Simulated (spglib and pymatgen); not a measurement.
# InBi: a form to analyse

A powder of InBi is cubic.

Simulated powder pattern, Cu Kα1, λ = 1.54056 Å (kinematic, ideal powder, no thermal factors, no anomalous dispersion; the 18 strongest lines at most, above 1 %, up to 2θ = 90°):

```csv
2θ (°),I/Imax (%)
22.74,100
26.32,7.2
37.56,78
44.36,53
46.45,2.4
54.17,14
59.49,22
61.20,3.4
67.79,28
72.52,17
80.17,8.9
84.66,17
86.15,1.9
```

Question: Assign Miller indices and find the cell.

Answer: With 1/d² = (h² + k² + l²)/a², the values of sin²θ stand in the ratios 3 : 4 : 8 : 11 : 12 : 16 : 19 : 20 : 24 : 27 : 32 : 35 : 36. Centring F, a = 6.7671 Å, b = 6.7671 Å, c = 6.7671 Å, α = 90.00°, β = 90.00°, γ = 90.00°. Lines: 22.74° (111), 26.32° (200), 37.56° (220), 44.36° (311), 46.45° (222), 54.17° (400), 59.49° (331), 61.20° (420), 67.79° (422), 72.52° (511)+(333), 80.17° (440), 84.66° (531), 86.15° (442)+(600). The structure behind the pattern has space group F-43m (No. 216); the lines alone need not fix it.

The structure is the DFT-relaxed one (GGA, GGA+U or r2SCAN) of Materials Project entry mp-1001833. By spglib and pymatgen, symprec 0.01 Å.
